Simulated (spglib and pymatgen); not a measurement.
Space group C2/c (No. 15); a = 8.012 Å, b = 9.641 Å, c = 5.689 Å, α = γ = 90.00°, β = 133.92°

| atom | site | symmetry | x | y | z |
|---|---|---|---|---|---|
| Sm | 4e | 2 | 0.0000 | 0.3754 | 0.2500 |
| Cu | 4c | -1 | 0.2500 | 0.2500 | 0.0000 |
| Cu | 4a | -1 | 0.0000 | 0.0000 | 0.0000 |
| O | 8f | 1 | 0.1501 | 0.1776 | 0.1855 |
| O | 8f | 1 | 0.2162 | 0.4243 | 0.1031 |

### Question
List all atoms of the conventional cell.

### Answer
28 atoms, in fractional coordinates:

| atom | x | y | z |
|---|---|---|---|
| Sm | 0.0000 | 0.3754 | 0.2500 |
| Sm | 0.0000 | 0.6246 | 0.7500 |
| Sm | 0.5000 | 0.1246 | 0.7500 |
| Sm | 0.5000 | 0.8754 | 0.2500 |
| Cu | 0.2500 | 0.2500 | 0.0000 |
| Cu | 0.2500 | 0.7500 | 0.5000 |
| Cu | 0.7500 | 0.2500 | 0.5000 |
| Cu | 0.7500 | 0.7500 | 0.0000 |
| Cu | 0.0000 | 0.0000 | 0.0000 |
| Cu | 0.0000 | 0.0000 | 0.5000 |
| Cu | 0.5000 | 0.5000 | 0.0000 |
| Cu | 0.5000 | 0.5000 | 0.5000 |
| O | 0.1501 | 0.1776 | 0.1855 |
| O | 0.1501 | 0.8224 | 0.6855 |
| O | 0.3499 | 0.3224 | 0.8145 |
| O | 0.3499 | 0.6776 | 0.3145 |
| O | 0.6501 | 0.3224 | 0.6855 |
| O | 0.6501 | 0.6776 | 0.1855 |
| O | 0.8499 | 0.1776 | 0.3145 |
| O | 0.8499 | 0.8224 | 0.8145 |
| O | 0.2162 | 0.4243 | 0.1031 |
| O | 0.2162 | 0.5757 | 0.6031 |
| O | 0.2838 | 0.0757 | 0.8969 |
| O | 0.2838 | 0.9243 | 0.3969 |
| O | 0.7162 | 0.0757 | 0.6031 |
| O | 0.7162 | 0.9243 | 0.1031 |
| O | 0.7838 | 0.4243 | 0.3969 |
| O | 0.7838 | 0.5757 | 0.8969 |

The structure is the DFT-relaxed one (GGA, GGA+U or r2SCAN) of Materials Project entry mp-9417. Worked out with spglib and pymatgen to 0.01 Å.
